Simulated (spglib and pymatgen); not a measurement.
Lu₂InAu₂: one structure

Space group P4₂/mnm (No. 136); a = b = 7.9244 Å, c = 7.1920 Å, α = β = γ = 90.00°

```csv
atom,site,symmetry,x,y,z
Lu,4f,m.2m,0.3433,0.3433,0.0000
Lu,4g,m.2m,0.3170,0.3170,0.5000
In,4d,-4..,0.0000,0.5000,0.2500
Au,8j,..m,0.1295,0.1295,0.2247
```

Task: Which lines does a powder of this crystal give with Fe Kα radiation (λ = 1.93735 Å)?

Result: Simulated powder pattern, Fe Kα, λ = 1.93735 Å (kinematic, ideal powder, no thermal factors, no anomalous dispersion; the 30 strongest lines at most, above 1 %, up to 2θ = 90°):

```json
[
 {"2θ (°)": "19.91", "I/Imax (%)": "15", "hkl": "(110)"},
 {"2θ (°)": "28.30", "I/Imax (%)": "2.3", "hkl": "(200)"},
 {"2θ (°)": "31.25", "I/Imax (%)": "2.4", "hkl": "(002)"},
 {"2θ (°)": "40.45", "I/Imax (%)": "6.0", "hkl": "(220)"},
 {"2θ (°)": "42.66", "I/Imax (%)": "17", "hkl": "(202)"},
 {"2θ (°)": "43.56", "I/Imax (%)": "2.6", "hkl": "(221)"},
 {"2θ (°)": "45.13", "I/Imax (%)": "100", "hkl": "(212)"},
 {"2θ (°)": "45.48", "I/Imax (%)": "42", "hkl": "(310)"},
 {"2θ (°)": "48.33", "I/Imax (%)": "3.3", "hkl": "(311)"},
 {"2θ (°)": "49.94", "I/Imax (%)": "3.1", "hkl": "(103)"},
 {"2θ (°)": "52.14", "I/Imax (%)": "1.7", "hkl": "(113)"},
 {"2θ (°)": "52.30", "I/Imax (%)": "8.3", "hkl": "(320)"},
 {"2θ (°)": "56.22", "I/Imax (%)": "4.2", "hkl": "(312)"},
 {"2θ (°)": "58.54", "I/Imax (%)": "7.7", "hkl": "(400)"},
 {"2θ (°)": "60.53", "I/Imax (%)": "4.3", "hkl": "(410)"},
 {"2θ (°)": "62.20", "I/Imax (%)": "7.9", "hkl": "(322)"},
 {"2θ (°)": "62.48", "I/Imax (%)": "7.3", "hkl": "(330)"},
 {"2θ (°)": "64.25", "I/Imax (%)": "1.1", "hkl": "(223)"},
 {"2θ (°)": "65.20", "I/Imax (%)": "9.9", "hkl": "(004)"},
 {"2θ (°)": "66.14", "I/Imax (%)": "1.3", "hkl": "(303)"},
 {"2θ (°)": "66.28", "I/Imax (%)": "2.4", "hkl": "(420)"},
 {"2θ (°)": "69.71", "I/Imax (%)": "9.4", "hkl": "(412)"},
 {"2θ (°)": "71.52", "I/Imax (%)": "2.6", "hkl": "(332)"},
 {"2θ (°)": "77.12", "I/Imax (%)": "1.5", "hkl": "(510)"},
 {"2θ (°)": "79.61", "I/Imax (%)": "1.8", "hkl": "(224)"},
 {"2θ (°)": "80.48", "I/Imax (%)": "2.5", "hkl": "(413)"},
 {"2θ (°)": "83.07", "I/Imax (%)": "14", "hkl": "(314)"},
 {"2θ (°)": "85.53", "I/Imax (%)": "8.1", "hkl": "(512)"},
 {"2θ (°)": "87.50", "I/Imax (%)": "5.6", "hkl": "(440)"},
 {"2θ (°)": "88.22", "I/Imax (%)": "2.9", "hkl": "(324)"}
]
```

Coordinates from mp-1105797 of the Materials Project (computed, not measured). Analysis: spglib and pymatgen, 0.01 Å.
